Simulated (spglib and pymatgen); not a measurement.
This cell was written in a non-standard basis with a shifted origin.

```
CELL_PARAMETERS angstrom
     -3.59998     6.23534     5.52987
      3.59998    -6.23534     0.00000
      3.59998     6.23534     5.52987
ATOMIC_POSITIONS crystal
  Dy 0.50588 0.42472 0.09328
  Dy 0.67255 0.25805 0.42662
  Er 0.00545 0.92515 0.59372
  Er 0.67168 0.75762 0.42748
  Er 0.17298 0.25891 0.92619
  Er 0.17298 0.75762 0.92619
  Er 0.00545 0.42385 0.59372
  Er 0.50674 0.92515 0.09242
```

Problem. Find the space group, the conventional cell and the occupied Wyckoff positions.

Solution. Hexagonal, point group 6/mmm, Pearson symbol hP8; the primitive cell holds 8 atoms. Sites, in one of the equivalent choices of origin:

Space group P6₃/mmc (No. 194); a = 7.2000 Å, b = 7.2000 Å, c = 5.5299 Å, α = 90.00°, β = 90.00°, γ = 120.00°

```json
[
 {"atom": "Dy", "site": "2d", "symmetry": "-6m2", "x": "0.6667", "y": "0.3333", "z": "0.2500"},
 {"atom": "Er", "site": "6h", "symmetry": "mm2", "x": "0.1662", "y": "0.3325", "z": "0.2500"}
]
```

Structure: Materials Project mp-1183856, relaxed with DFT. Analysis: spglib and pymatgen, 0.01 Å.
